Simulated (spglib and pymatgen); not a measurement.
**Li15Pd4 in I-43d**

```cif
data_Li60Pd16
_chemical_formula_sum 'Li60 Pd16'
_space_group_name_H-M_alt 'I-43d'
_space_group_IT_number 220
_space_group_name_Hall 'I -4bd 2c 3'
_cell_length_a 10.55865
_cell_length_b 10.55865
_cell_length_c 10.55865
_cell_angle_alpha 90.000
_cell_angle_beta 90.000
_cell_angle_gamma 90.000
loop_
_atom_site_label
_atom_site_type_symbol
_atom_site_symmetry_multiplicity
_atom_site_Wyckoff_symbol
_atom_site_fract_x
_atom_site_fract_y
_atom_site_fract_z
_atom_site_occupancy
Li1 Li 12 b 0.12500 0.50000 0.25000 1
Li2 Li 48 e 0.09450 0.13031 0.28959 1
Pd1 Pd 16 c 0.04420 0.04420 0.04420 1
```

### Question
Describe the stacking of atomic layers parallel to (001) and the surface mesh of an ideal cut.

### Answer
Surface mesh 10.559 Å × 10.559 Å, angle 90.0°, area 111.49 Å². The stacking repeats (up to a lateral shift) every 5.279 Å. Layers (atoms within 0.1 Å grouped), per mesh:

| layer | height (Å) | atoms | gap to next (Å) |
|---|---|---|---|
| 1 | 0.00 | Li2 | 0.32 |
| 2 | 0.32 | Li5 | 0.32 |
| 3 | 0.64 | Li2 | 0.56 |
| 4 | 1.20 | Pd2 Li2 | 0.44 |
| 5 | 1.64 | Li2 | 0.44 |
| 6 | 2.08 | Li2 Pd2 | 0.56 |
| 7 | 2.64 | Li2 | 0.32 |
| 8 | 2.96 | Li5 | 0.32 |
| 9 | 3.28 | Li2 | 0.56 |
| 10 | 3.84 | Pd2 Li2 | 0.44 |
| 11 | 4.28 | Li2 | 0.44 |
| 12 | 4.72 | Li2 Pd2 | 0.56 |

Structure: Materials Project mp-1197547, relaxed with DFT. (spglib and pymatgen; tolerance 0.01 Å.)
